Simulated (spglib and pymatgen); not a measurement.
```cif
data_Cr4F16Sr4
_chemical_formula_sum 'Sr4 Cr4 F16'
_space_group_name_H-M_alt 'I4/mcm'
_space_group_IT_number 140
_space_group_name_Hall '-I 4 2c'
_cell_length_a 5.68924
_cell_length_b 5.68924
_cell_length_c 10.87064
_cell_angle_alpha 90.000
_cell_angle_beta 90.000
_cell_angle_gamma 90.000
loop_
_atom_site_label
_atom_site_type_symbol
_atom_site_symmetry_multiplicity
_atom_site_Wyckoff_symbol
_atom_site_fract_x
_atom_site_fract_y
_atom_site_fract_z
_atom_site_occupancy
Sr1 Sr 4 a 0.00000 0.00000 0.25000 1
Cr1 Cr 4 d 0.00000 0.50000 0.00000 1
F1 F 16 l 0.32447 0.17553 0.12601 1
```

Problem. What layers does a cut along (001) meet, and what is the surface unit cell?

Solution. Surface mesh 5.689 Å × 5.689 Å, angle 90.0°, area 32.37 Å². The stacking repeats (up to a lateral shift) every 5.435 Å. Layers (atoms within 0.1 Å grouped), per mesh:

```json
[
 {"layer": "1", "height (Å)": "0.00", "atoms": "Cr2", "gap to next (Å)": "1.37"},
 {"layer": "2", "height (Å)": "1.37", "atoms": "F4", "gap to next (Å)": "1.35"},
 {"layer": "3", "height (Å)": "2.72", "atoms": "Sr2", "gap to next (Å)": "1.35"},
 {"layer": "4", "height (Å)": "4.07", "atoms": "F4", "gap to next (Å)": "1.37"}
]
```

Coordinates from mp-558281 of the Materials Project (computed, not measured). Worked out with spglib and pymatgen to 0.01 Å.
